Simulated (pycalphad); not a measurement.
## Freezing of Al-Zn alloys with rising Zn

CALPHAD calculation (pycalphad, COST 507 light-alloy database (1999)), 1 atm. These are 1990s assessments: newer ones move some temperatures and phases. Amounts are mole fractions of atoms.

Scheil-Gulliver runs (no diffusion in the solid, steps of 2 K) beside full equilibrium.

```tsv
alloy	liquidus (K)	Scheil, half solid (K)	Scheil, 80 % solid (K)	Scheil, invariant end (K)	liquid left at that end	equilibrium solidus (K)
Al-30.6Zn (at.%)	835	796	703	654	0.13	738
Al-40.8Zn (at.%)	___	___	at the invariant end	654	___	___
Al-61.2Zn (at.%)	759	679	at the invariant end	654	0.41	674
```

**Question.** Complete the blanks.

**Answer.** 
- Al-40.8Zn (at.%), liquidus (K): 810
- Al-40.8Zn (at.%), Scheil, half solid (K): 756
- Al-40.8Zn (at.%), liquid left at that end: 0.21
- Al-40.8Zn (at.%), equilibrium solidus (K): 717
